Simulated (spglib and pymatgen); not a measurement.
Er3Fe2Si3: a form to analyse

```
CELL_PARAMETERS angstrom
      2.05242    -5.18684     0.00000
      2.05242     5.18684     0.00000
      0.00000     0.00000    13.62068
ATOMIC_POSITIONS crystal
  Er 0.13373 0.86627 0.75000
  Er 0.86627 0.13373 0.25000
  Er 0.41850 0.58150 0.88714
  Er 0.58150 0.41850 0.38714
  Er 0.58150 0.41850 0.11286
  Er 0.41850 0.58150 0.61286
  Fe 0.28635 0.71365 0.41788
  Fe 0.71365 0.28635 0.91788
  Fe 0.71365 0.28635 0.58212
  Fe 0.28635 0.71365 0.08212
  Si 0.82832 0.17167 0.75000
  Si 0.17168 0.82832 0.25000
  Si 0.11752 0.88248 0.96116
  Si 0.88248 0.11752 0.46116
  Si 0.88248 0.11752 0.03884
  Si 0.11752 0.88248 0.53884
```

Q: Write the same structure as an XYZ file.

A: 
```xyz
16
Lattice="2.0524 -5.1868 0.0000 2.0524 5.1868 0.0000 0.0000 0.0000 13.6207" Properties=species:S:1:pos:R:3 pbc="T T T"
Er     2.0524     3.7996    10.2155
Er     2.0524    -3.7996     3.4052
Er     2.0524     0.8455    12.0835
Er     2.0524    -0.8455     5.2731
Er     2.0524    -0.8455     1.5372
Er     2.0524     0.8455     8.3476
Fe     2.0524     2.2163     5.6918
Fe     2.0524    -2.2163    12.5021
Fe     2.0524    -2.2163     7.9289
Fe     2.0524     2.2163     1.1185
Si     2.0524    -3.4059    10.2155
Si     2.0524     3.4059     3.4052
Si     2.0524     3.9678    13.0917
Si     2.0524    -3.9678     6.2813
Si     2.0524    -3.9678     0.5290
Si     2.0524     3.9678     7.3394
```

Structure: Materials Project mp-1212880, relaxed with DFT. (spglib and pymatgen; tolerance 0.01 Å.)
